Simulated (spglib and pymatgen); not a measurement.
## ErSnPt2 structure problem

```
CELL_PARAMETERS angstrom
      4.51028     0.00000     0.00000
     -2.25514     3.90602     0.00000
      0.00000     0.00000     9.01111
ATOMIC_POSITIONS crystal
  Er 0.66667 0.33333 0.75000
  Er 0.33333 0.66667 0.25000
  Sn 0.00000 0.00000 0.50000
  Sn 0.00000 0.00000 0.00000
  Pt 0.66667 0.33333 0.08930
  Pt 0.33333 0.66667 0.91070
  Pt 0.33333 0.66667 0.58930
  Pt 0.66667 0.33333 0.41070
```

### Question
Give it as an XYZ file.

### Answer

```xyz
8
Lattice="4.5103 0.0000 0.0000 -2.2551 3.9060 0.0000 0.0000 0.0000 9.0111" Properties=species:S:1:pos:R:3 pbc="T T T"
Er     2.2551     1.3020     6.7583
Er     0.0000     2.6040     2.2528
Sn     0.0000     0.0000     4.5056
Sn     0.0000     0.0000     0.0000
Pt     2.2551     1.3020     0.8047
Pt     0.0000     2.6040     8.2064
Pt     0.0000     2.6040     5.3102
Pt     2.2551     1.3020     3.7009
```

The structure is the DFT-relaxed one (GGA, GGA+U or r2SCAN) of Materials Project entry mp-30611. By spglib and pymatgen, symprec 0.01 Å.
